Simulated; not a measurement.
# Al2Te2 monolayer in a perpendicular field, part 2 of 2

Aim: how the Al2Te2 monolayer screens a field along its normal, and what the field does to its bands. A positive field points along +c.

Plane-wave DFT, PBE-D3(BJ), built-in PAW.

So far, gap on the k-mesh (eV): step 2 (relaxing the slab) 1.90.

### 3. Atoms held, field 0, start network

A sawtooth potential applies the field, turning back in the middle of the vacuum. With the dipole correction the typed value is the field outside the slab. The induced dipole is small, so the SCF threshold is tight.

The cell differs from the one that the last finished run ended in (c 40.397 → 23.129 Å).

input.yaml reads:

```yaml
crystal:
  lattice:
    - [4.0641823748, 0.0, 0.0]
    - [-2.0320911874, 3.5196851822, 0.0]
    - [0.0, 0.0, 23.1288493015]
  atoms:
    - { symbol: Te, position: [0.3333333333, 0.6666666667, 0.389124417] }
    - { symbol: Al, position: [0.0, 0.0, 0.4448688714] }
    - { symbol: Al, position: [0.0, 0.0, 0.5551311286] }
    - { symbol: Te, position: [0.3333333333, 0.6666666667, 0.610875583] }
kpoints:
  mp_grid: { grid: [12, 12, 1] }
  band_path:
    path: [[0, 0, 0], [0.5, 0, 0], [0.33333333, 0.33333333, 0], [0, 0, 0]]
    npoints: 16
hamiltonian:
  xc: pbe
  dispersion: d3bj
scf:
  occupations: { method: fermi_dirac, width: 0.02585 }
  convergence: { dr2_threshold: 1.0e-10 }
efield:
  axis: 3
  dipole_correction: true
  ramp_position: 0.97
  ramp_width: 0.06
  amplitude: 0
output:
  dos: { projected: true, e_range: [-6, 5] }
  write_potential: true
  write_density: true
  volumetric_format: npy
  elf: true
```

The run is started by

```sh
> dft run input.yaml --threads 2 --pin off --max-ram 3072MiB --backend cpu --events-out ev --progress --plain --runs-dir out
```

Numbers of over 12 decimals in the logs are rounded to 6 here.

Log:

```text
[...]
Crystal: 4 atoms, lattice volume = 330.850 Å³
Basis set: ecut = 420 eV, 6461 PW (Γ)
Bands: 23, of which v1, the nominal top of the filled ones, is band 19 counted from 1 (18 counted from 0)
Symmetry: 6 space group operations
k-points: 19 of 144 (time reversal used)
[...]
SCF iter   1: F=—  HF=-15037.368663 eV  |F-HF|=—  |Δ(HF+E_count)|=         —  Δρ=1.21e-3  dr2=1.89e-2  ethr=1.77e-3  p=0.000 e·Å  D=7.00e-15 V/Å  ΔV_dip=-0.00 eV  dr2_dipole=2.04e-8  V_vac-E_F(+/−)=4.27/4.27 eV  ⟨swp⟩=9.3  Hψ=2603  notcnv=0
efield: sawtooth ramp at fractional position 0.9700 (set: `efield.ramp_position`, or a place that a band, a saddle search or an elastic batch's reference lends), width 0.0600; the density the first Hamiltonian is built on has a dipole p = 0.000 e·Å; the dipole correction subtracts the counter field D = 7.00e-15 V/Å, which shifts the + side's vacuum level by -0.00 eV against the − side's; the planar-averaged density in the ramp window peaks in size at 4.1e-6 e/Å³
[...]
SCF iter   2: F=—  HF=-15037.367835 eV  |F-HF|=—  |Δ(HF+E_count)|=   8.28e-4  Δρ=6.51e-4  dr2=3.83e-3  ethr=4.98e-5  p=0.000 e·Å  D=3.42e-5 V/Å  ΔV_dip=-0.00 eV  dr2_dipole=5.61e-8  V_vac-E_F(+/−)=4.41/4.41 eV  ⟨swp⟩=4.1  Hψ=1169  notcnv=0
[...]
SCF iter  10: F=-15037.367971 eV  HF=-15037.367971 eV  |F-HF|=7.28e-12  |Δ(HF+E_count)|=  6.73e-10  Δρ=5.58e-8  dr2=1.19e-11  ethr=1.00e-12  p=0.000 e·Å  D=5.38e-8 V/Å  ΔV_dip=-0.00 eV  dr2_dipole=1.09e-13  V_vac-E_F(+/−)=4.41/4.41 eV  ⟨swp⟩=4.1  Hψ=1274  notcnv=0
SCF 1 converged in 10 iterations: F = -15037.367971 eV  dr2 = 1.19e-11
[...]
NSCF: frozen V_eff on 49 k-points
efield: sawtooth ramp at fractional position 0.9700 (kept from the solve that this one continues, or follows in the run), width 0.0600; the density the first Hamiltonian is built on has a dipole p = 0.000 e·Å; the dipole correction subtracts the counter field D = 5.38e-8 V/Å, which shifts the + side's vacuum level by -0.00 eV against the − side's; the planar-averaged density in the ramp window peaks in size at 3.8e-6 e/Å³
WARN: The output density's exchange-correlation potential varies sharply where the density is thin. Do not read a vacuum level from v_tot or v_xc, or from such a field of the output density. On a cell that repeats whose density bears no net charge and no dipole along the vacuum's axis use v_es (v_loc + v_h of the components); under efield.dipole_correction with no amplitude use v_es + v_field, which holds any externa [...]
SCF converged after 10 iterations
Free energy (F): -15037.367971 eV
[...]
Internal energy: -15037.367971 eV  (E = F + TS)
E sigma→0 (E₀):  -15037.367971 eV
Fermi energy:    -0.386116 eV
Dipole field:    D = -0.000000 V/Å  (p = -0.000001 e·Å, saw-weighted, corrected)
Work function:   Φ+ = 4.4135 eV   Φ− = 4.4135 eV
Levels:          The Fermi level and band energies are counted from a zero that moves with the ramp; work functions are not
[...]
--- Band table (eV; the first three rows and the last of 19) ---
  k-point 0: bands = [... 15 lower, -1.7534, -1.6328, -1.6328, -1.4455, 1.3379, 1.6350, 2.4768, 2.4768]
  k-point 1: bands = [... 15 lower, -2.1436, -1.8711, -1.7401, -1.3694, 1.7571, 1.9073, 2.4066, 2.6213]
  k-point 2: bands = [... 15 lower, -3.0058, -2.1530, -2.0020, -1.3632, 1.4731, 2.0412, 2.9086, 3.0622]
  k-point 18: bands = [... 15 lower, -4.5582, -3.2184, -2.6650, -2.5044, 0.5665, 1.9337, 2.7062, 3.3319]
```

Run time: 37 s. Hardware: 2 threads of Intel Xeon at 2.50GHz (Skylake/Cascade Lake), shared host; peak memory 0.61 GiB.

Numbers from this step:

```yaml
dipole_along_the_normal: -5.33e-7 e·Å
gap_along_the_path: 1.902 eV
smallest_direct_gap_along_the_path: 2.443 eV
ionisation_energy_upper_face: 5.375 eV
electron_affinity_upper_face: 3.473 eV
gap_the_smaller_of_path_and_mesh: 1.902 eV
```

Running mean over a fixed 2.7 Å (it still follows the layers) of the planar mean; the ramp of the sawtooth is left out. The electron's electrostatic potential energy less the Fermi level by z:

```
z (Å)  electron's electrostatic potential energy less the Fermi level (eV)
    4                                                                 4.41
    5                                                                 4.41
    6                                                                 4.34
    7                                                                 3.32
    8                                                                 1.34
    9                                                                -1.84
   10                                                                -2.25
   11                                                                -1.28
   12                                                                -1.09
   13                                                                -2.11
   14                                                                -2.12
   15                                                                0.944
   16                                                                 3.02
   17                                                                 4.31
   18                                                                 4.41
   19                                                                 4.41
   20                                                                 4.41
```

The density of states has structure finer than the step of the table below, so its rows give means over 0.25 eV, whole bins alone (the curve runs from -6 to 2.55 eV). Peaks (eV: height): -5.750: 8.55, -5.640: 5.64, -3.770: 11.0, -2.830: 6.90, -2.360: 8.67, -2.110: 13.9, -0.980: 10.3.

Table of density of states by energy, zero at the Fermi level of the run, which the smearing sets inside the gap; means over each step:

energy (eV), density of states (states/eV a cell) and a bar:
```
    -5.75        4.7 ##########################
    -5.50        1.5 ########
    -5.25        0.8 #####
    -5.00        0.6 ###
    -4.75        0.5 ###
    -4.50        0.5 ###
    -4.25        1.0 #####
    -4.00        1.7 #########
    -3.75        5.5 ##############################
    -3.50        1.5 ########
    -3.25        2.2 ############
    -3.00        3.3 ##################
    -2.75        4.9 ###########################
    -2.50        4.5 ########################
    -2.25        5.2 #############################
    -2.00        4.3 ########################
    -1.75        2.6 ##############
    -1.50        2.1 ###########
    -1.25        1.5 ########
    -1.00        2.3 #############
    -0.75        0.0 
    -0.50        0.0 
    -0.25        0.0 
     0.00        0.0 
     0.25        0.0 
     0.50        0.0 
     0.75        0.0 
     1.00        1.1 ######
     1.25        2.8 ################
     1.50        2.3 #############
     1.75        2.1 ############
     2.00        2.1 ############
     2.25        2.9 ################
```

Projected DOS per atom over height of the atomic layer and energy from the Fermi level. Layers: Te Al Al Te from below.

Ten even steps from '_' (0.00 states/eV) to '@' (2.01 states/eV), each cell a mean:
```
::----::
..----..
..----..
::----::
________
________
________
________
________
--....--
--....--
++----++
@@::::@@
%%::::%%
++::::++
::....::
**----**
..____..
________
________
........
--====--
```
Columns: height of the atomic layer (Å) from 9 to 14.1 (not evenly spaced); rows upwards: energy from the Fermi level (eV) from -5.96 to 2.5.

The electronic bands at the labelled points (eV, zero at the Fermi level of the run, which the smearing sets inside the gap):

```csv
point,band 16,band 17,band 18,band 19,band 20,band 21,band 22,band 23
Γ,-1.37,-1.25,-1.25,-1.06,1.72,2.02,2.86,2.86
halfway,-2.91,-2.09,-1.92,-1.10,1.37,2.10,3.30,3.46
M,-2.60,-2.41,-2.37,-2.12,0.94,1.29,2.53,2.57
halfway,-3.41,-3.06,-2.23,-2.11,1.32,2.02,2.88,3.48
K,-4.17,-2.83,-2.28,-2.12,0.95,2.32,3.09,3.72
halfway,-2.80,-2.77,-2.52,-1.14,1.95,2.69,2.85,3.92
Γ,-1.37,-1.25,-1.25,-1.06,1.72,2.02,2.86,2.86
```

ELF in the ca plane at fractional y = 0.667, with atoms of Te within 0.2 Å of it. It is the smooth field of the valence electrons, not physical close to the nuclei.

Ten even steps from '0' (0.00) to '9' (0.85), each cell a mean:
```
00000000000000001123456544566445665432100000
00000000000000000001133434677533432100000000
00000000000000000123455544566445554322100000
00000000000000124677778753333346887776532000
00000000000001368886667863111257866678875210
00000000000013589974235663100257642358997420
00000000000014699861003563100256410037998531
00000000000014699851003563100256410037998531
00000000000013689974224663100257532258997420
00000000000002468986557863111257765678975310
00000000000000135677778863333347887777642100
```
Columns run along c (16.0 Å, from fractional 0.07 to 0.76 of the cell), rows up along a (4.1 Å). Atoms in or near the plane, at fractional coordinates: Te at (0.39, 0.33), Te at (0.61, 0.33).

Valence density in the ca plane at fractional y = 0.667, with atoms of Te within 0.2 Å of it. It is the smooth field of the valence electrons, not physical close to the nuclei.

Values in units of 1e0 e/Å³, 6 rows by 16 columns, each cell a mean:
```
0.0 0.0 0.0 0.0 0.0 0.0 0.0 0.1 0.1 0.1 0.1 0.1 0.1 0.0 0.0 0.0
0.0 0.0 0.0 0.0 0.0 0.0 0.0 0.2 0.2 0.1 0.1 0.1 0.2 0.1 0.0 0.0
0.0 0.0 0.0 0.0 0.0 0.0 0.2 1.0 0.3 0.1 0.1 0.3 1.0 0.4 0.0 0.0
0.0 0.0 0.0 0.0 0.0 0.0 0.9 9.6 1.1 0.1 0.0 0.5 9.0 2.0 0.1 0.0
0.0 0.0 0.0 0.0 0.0 0.0 0.6 6.4 0.8 0.1 0.0 0.4 6.0 1.4 0.1 0.0
0.0 0.0 0.0 0.0 0.0 0.0 0.2 0.5 0.3 0.1 0.1 0.2 0.5 0.2 0.0 0.0
```
Columns run along c (16.0 Å, from fractional 0.07 to 0.76 of the cell), rows up along a (4.1 Å). Atoms in or near the plane, at fractional coordinates: Te at (0.39, 0.33), Te at (0.61, 0.33).

Electrostatic potential energy in the ca plane at fractional y = 0.667, with atoms of Te within 0.2 Å of it. With pseudopotentials it is smooth inside the atoms' cores, unlike the true potential.

Ten even steps from '0' (-19 eV) to '9' (5 eV), each cell a mean:
```
99999999999999999988877667788766778888999999
99999999999999999998887666788766678889999999
99999999999999999988877667788766778888999999
99999999999999999887667777888877766678999999
99999999999999998852014678888887520136899999
99999999999999998613650478899886126513799999
99999999999999998418993278999885089951789999
99999999999999998418994178999885089951789999
99999999999999998614860478899886137713789999
99999999999999998751003678888887510026899999
99999999999999999876666777888877765678899999
```
Columns run along c (16.0 Å, from fractional 0.07 to 0.76 of the cell; values clipped at the 3rd and 97th percentile), rows up along a (4.1 Å). Atoms in or near the plane, at fractional coordinates: Te at (0.39, 0.33), Te at (0.61, 0.33).

The gap is 1.90 eV, with the valence edge 5.38 eV and the conduction edge 3.47 eV under the upper vacuum level. Spin-orbit coupling, left out in this run, matters for the bands of elements this heavy.

### 4. Atoms held, field 0.1 V/Å

input.yaml, as its differences from that of step 3:

```diff
@@ -24,7 +24,6 @@
   dipole_correction: true
-  ramp_position: 0.97
-  ramp_width: 0.06
-  amplitude: 0
+  ramp_position: 0.9602
+  ramp_width: 0.0796
+  amplitude: 0.1
 output:
-  dos: { projected: true, e_range: [-6, 5] }
   write_potential: true
@@ -32,2 +31 @@
   volumetric_format: npy
-  elf: true
```

Log:

```text
[...]
Crystal: 4 atoms, lattice volume = 330.850 Å³
Basis set: ecut = 420 eV, 6461 PW (Γ)
Bands: 23, of which v1, the nominal top of the filled ones, is band 19 counted from 1 (18 counted from 0)
Symmetry: 6 space group operations
k-points: 19 of 144 (time reversal used)
[...]
--- Band table (eV; the first three rows and the last of 19) ---
  k-point 0: bands = [... 15 lower, -1.7579, -1.6295, -1.6295, -1.4461, 1.3352, 1.6358, 2.4759, 2.4759]
  k-point 1: bands = [... 15 lower, -2.1409, -1.8753, -1.7371, -1.3700, 1.7534, 1.9084, 2.4054, 2.6205]
  k-point 2: bands = [... 15 lower, -3.0040, -2.1567, -1.9995, -1.3637, 1.4717, 2.0404, 2.9078, 3.0535]
  k-point 18: bands = [... 15 lower, -4.5570, -3.2200, -2.6656, -2.5040, 0.5658, 1.9328, 2.7054, 3.3309]
[key lines of the parts left out:]
SCF converged after 12 iterations
Free energy (F): -15037.370890 eV
Fermi energy:    -0.386927 eV
Dipole field:    D = 0.031941 V/Å  (p = 0.058402 e·Å, saw-weighted, corrected)
```

Run time: 43 s. Hardware: 2 threads; peak memory 0.55 GiB.

The dipole is 0.0584 e·Å, and the gap 1.902 eV.

### 5. Atoms held, field -0.1 V/Å

input.yaml, as its differences from that of step 4:

```diff
@@ -26,3 +26,3 @@
   ramp_width: 0.0796
-  amplitude: 0.1
+  amplitude: -0.1
 output:
```

Log:

```text
[...]
Crystal: 4 atoms, lattice volume = 330.850 Å³
Basis set: ecut = 420 eV, 6461 PW (Γ)
Bands: 23, of which v1, the nominal top of the filled ones, is band 19 counted from 1 (18 counted from 0)
Symmetry: 6 space group operations
k-points: 19 of 144 (time reversal used)
[...]
--- Band table (eV; the first three rows and the last of 19) ---
  k-point 0: bands = [... 15 lower, -1.7579, -1.6295, -1.6295, -1.4461, 1.3352, 1.6358, 2.4759, 2.4759]
  k-point 1: bands = [... 15 lower, -2.1409, -1.8753, -1.7371, -1.3700, 1.7534, 1.9084, 2.4054, 2.6205]
  k-point 2: bands = [... 15 lower, -3.0040, -2.1567, -1.9995, -1.3637, 1.4717, 2.0404, 2.9078, 3.0535]
  k-point 18: bands = [... 15 lower, -4.5570, -3.2200, -2.6656, -2.5040, 0.5658, 1.9328, 2.7054, 3.3309]
[key lines of the parts left out:]
SCF converged after 12 iterations
Free energy (F): -15037.370890 eV
Fermi energy:    -0.386927 eV
Dipole field:    D = -0.031941 V/Å  (p = -0.058402 e·Å, saw-weighted, corrected)
```

The job ended after 39 s (2 threads; peak memory 0.54 GiB; 55 s of CPU time).

The dipole is -0.0584 e·Å, and the gap 1.902 eV.

### 6. Response, atoms held

This step: plane-wave DFT, PBE-D3(BJ), built-in PAW; response to a field along the normal, atoms held.

The dipoles give the slope, and the difference of two potentials shows where the field is screened.

Numbers from this step:

```yaml
equivalent_conductor_thickness_p_eps_0ae: 7.388 Å
distance_between_the_outer_atoms: 5.129 Å
```

The dipole of the cell by applied field:

| applied field (V/Å) | dipole of the cell (e·Å) |
| --- | --- |
| -0.1000 | -0.0584 |
| 0.0000 | -5.3e-7 |
| 0.1000 | 0.0584 |

Local field over the applied field, running mean. From the potentials at -0.1 and 0.1 V/Å; running mean over 2.5 Å. Local field over applied field against z:

```
z (Å)  local field over applied field
 4.05                           0.999
 4.48                           0.997
 4.91                           0.993
 5.20                           0.987
 5.64                           0.970
 6.07                           0.934
 6.50                           0.865
 6.94                           0.753
 7.23                           0.661
 7.66                           0.510
 8.10                           0.356
 8.53                           0.216
 8.96                           0.114
 9.40                          0.0723
 9.69                          0.0693
10.12                          0.0773
10.55                          0.0935
10.99                           0.120
11.42                           0.143
11.71                           0.143
12.14                           0.120
12.58                          0.0935
13.01                          0.0773
13.44                          0.0693
13.73                          0.0723
14.17                           0.114
14.60                           0.216
15.03                           0.356
15.47                           0.510
15.90                           0.661
16.19                           0.753
16.62                           0.865
17.06                           0.934
17.49                           0.970
17.92                           0.987
18.21                           0.993
18.65                           0.997
19.08                           0.999
```

Electrons, planar mean, per unit field. The induced electron density by z:

z (Å), induced electron density (e/Å³ per V/Å) and a bar from the least value:
```
      4.5    0.00001 ###############
      5.0    0.00004 ###############
      5.5    0.00011 ################
      6.0    0.00029 #################
      6.5    0.00072 ###################
      7.0    0.00164 #######################
      7.5    0.00297 #############################
      8.0    0.00310 ##############################
      8.5    0.00130 #####################
      9.0    0.00081 ###################
      9.5    0.00016 ################
     10.0   -0.00109 ##########
     10.5   -0.00097 ###########
     11.0    0.00052 ##################
     11.5    0.00014 ################
     12.0   -0.00064 ############
     12.5    0.00056 ##################
     13.0    0.00134 ######################
     13.5    0.00004 ################
     14.0   -0.00058 #############
     14.5   -0.00114 ##########
     15.0   -0.00267 ###
     15.5   -0.00322 
     16.0   -0.00197 ######
     16.5   -0.00090 ###########
     17.0   -0.00037 ##############
     17.5   -0.00014 ###############
     18.0   -0.00005 ###############
     18.5   -0.00002 ###############
     19.0   -0.00001 ###############
```

The smaller of the gaps on the path and on the k-mesh, counted as 0 under 0.03 eV. The gap stays at 1.90 eV for applied field from -0.1 to 0.1 V/Å.

By hand: between -0.1 and 0.1 V/Å the dipole changes by 0.1168 e·Å, a slope of 0.5840 e·Å²/V. A perfect conductor of thickness t has p = ε₀AEt, so t = 180.95 × 0.5840 / 14.305 = 7.39 Å (e/ε₀ = 180.95 V·Å, A in Å²).

The induced dipole is that of a conductor 7.39 Å thick.

### 7. Results

* gap without field: 1.90 eV
* ionisation energy, upper face: 5.38 eV
* electron affinity, upper face: 3.47 eV
* equivalent conductor thickness, atoms held: 7.39 Å

**Reading.** The induced dipole equals that of a perfect conductor 7.39 Å thick, while the outer atoms lie 5.13 Å apart; an out-of-plane ε follows only once a thickness t is chosen, by 1 − 1/ε = 7.39 Å / t. The gap stays within 0.01 eV of 1.90 eV over the fields run, up to 0.1 V/Å in size. Semilocal functionals give gaps that are too small, and excitons are not included. Spin-orbit coupling is left out, which matters for the bands of elements this heavy.

[Logs are printed without paths, hosts, clocks, repeated set-up lines and the standing remarks that a program may print on its own settings, such as how far it seeks lower states.]

[Hosts, paths, dates, database ids (printed as entryN), source tags and the programs' standing remarks are cut or masked in the printed files.]

[Maps of the electrostatic potential energy from the program leave out the sawtooth potential of an applied field or a dipole correction, so their vacuum need not be flat; planar profiles and work functions include it.]

[The density of states shown here was stored with 400 of the rows of the run's finer table, so its peaks can read low, often by over a quarter, or be missed, and its means over a window can be off by a tenth or more.]
